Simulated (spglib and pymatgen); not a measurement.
# Dy$_{3}$GaNiS$_{7}$ structure problem

Space group P6₃ (No. 173); a = b = 9.5472 Å, c = 6.1624 Å, α = β = 90.00°, γ = 120.00°

| atom | site | symmetry | x | y | z |
|---|---|---|---|---|---|
| Dy | 6c | 1 | 0.3749 | 0.1562 | 0.3211 |
| Ga | 2b | 3.. | 0.3333 | 0.6667 | 0.3920 |
| Ni | 2a | 3.. | 0.0000 | 0.0000 | 0.4975 |
| S | 6c | 1 | 0.5657 | 0.0857 | 0.0524 |
| S | 2b | 3.. | 0.3333 | 0.6667 | 0.0263 |
| S | 6c | 1 | 0.1311 | 0.2318 | 0.2323 |

**Question.** Which reflections appear in the electron diffraction pattern down [111]?

**Answer.** one of each Friedel pair, out to 0.48 1/Å (kinematic intensities, thin crystal, no double diffraction; above 0.5 % of the strongest):

```tsv
hkl	g (1/Å)	d (Å)	I (%)
1 -1 0	0.121	8.268	4.0
1 0 -1	0.202	4.941	14
0 1 -1	0.202	4.941	14
2 -2 0	0.242	4.134	12
2 -1 -1	0.265	3.774	12
1 -2 1	0.265	3.774	12
3 -2 -1	0.359	2.787	29
2 -3 1	0.359	2.787	26
3 -3 0	0.363	2.756	4.2
1 1 -2	0.386	2.589	35
2 0 -2	0.405	2.470	100
0 2 -2	0.405	2.470	100
3 -1 -2	0.456	2.194	3.5
1 -3 2	0.456	2.194	47
3 -4 1	0.465	2.149	43
4 -4 0	0.484	2.067	15
```

Coordinates from mp-1191163 of the Materials Project (computed, not measured). (spglib and pymatgen; tolerance 0.01 Å.)
